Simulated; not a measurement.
The gradient vanishes at this geometry of Au2(CH3)2.

```xyz
10

Au     0.3588     0.0000    -1.2554
Au    -0.3592     0.0000     1.2547
C     -2.0932     0.0000     2.2934
H     -2.9203     0.0000     1.5850
H     -2.1066    -0.9005     2.9082
H     -2.1066     0.9005     2.9082
C      2.0932     0.0000    -2.2933
H      2.9200     0.0000    -1.5845
H      2.1069    -0.9005    -2.9081
H      2.1069     0.9005    -2.9081
```
Charge 0, spin multiplicity 1.

Task: Minimum or saddle, according to PBE0-D3(BJ)/def2-TZVP with def2 ECPs, restricted?

Result: Saddle of order 2, 47i, 44i cm⁻¹. Modes (cm⁻¹): 47i, 44i, 20, 67, 109, 128, 554, 560, 768, 778, 794, 798, 1188, 1198, 1433, 1434, 1441, 1442, 3059, 3059, 3166, 3167, 3175, 3176. The lowest imaginary mode moves mainly H6, H5, H10, H9, H4. Stepping along it and relaxing lowers the energy by 0.24 kcal/mol: the network is kept, and the end is three-dimensional, 9 bonds (2 Au with 2 neighbours, 2 C with 4 neighbours) (that point against this one: another conformation, Au–Au–C–H torsions 59/60/61/179/180° against 0/120°), and the point group is then C2h (minimum). The finite-difference Hessian keeps the D3 coordination weights fixed. Spin–orbit coupling is left out, which matters for heavy atoms.
